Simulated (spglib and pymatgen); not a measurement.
Space group P4₂/ncm, origin choice 1 (No. 138); a = b = 5.6079 Å, c = 12.4232 Å, α = β = γ = 90.00°

| atom | site | symmetry | x | y | z |
|---|---|---|---|---|---|
| La | 8i | ..m | 0.2628 | 0.2372 | 0.1130 |
| Ni | 4d | ..2/m | 0.7500 | 0.7500 | 0.7500 |
| O | 4a | 2.22 | 0.0000 | 0.0000 | 0.2500 |
| O | 4e | 2.mm | 0.0000 | 0.5000 | 0.2252 |
| O | 8i | ..m | 0.7035 | 0.2035 | 0.0707 |

### Question
Describe the stacking of atomic layers parallel to (001) and the surface mesh of an ideal cut.

### Answer
Surface mesh 5.608 Å × 5.608 Å, angle 90.0°, area 31.45 Å². The stacking repeats (up to a lateral shift) every 12.423 Å. Layers (atoms within 0.1 Å grouped), per mesh:

```
layer  height (Å)   atoms  formal charge  gap to next (Å)
-----  ----------  ------  -------------  ---------------
1            0.00      O2             -4             0.53
2            0.53     La2             +6             1.39
3            1.92       O             -2             0.31
4            2.23  Ni2 O2              0             0.31
5            2.54       O             -2             1.39
6            3.93     La2             +6             0.53
7            4.45      O2             -4             1.76
8            6.21      O2             -4             0.53
9            6.74     La2             +6             1.39
10           8.13       O             -2             0.31
11           8.44  Ni2 O2              0             0.31
12           8.75       O             -2             1.39
13          10.14     La2             +6             0.53
14          10.67      O2             -4             1.76
```

With formal charges La +3, Ni +2, O -2: the layers are charged, but a repeat unit that starts at layer 1 has no dipole, Tasker type II (non-polar for that cut).

Coordinates from mp-21874 of the Materials Project (computed, not measured). Worked out with spglib and pymatgen to 0.01 Å.
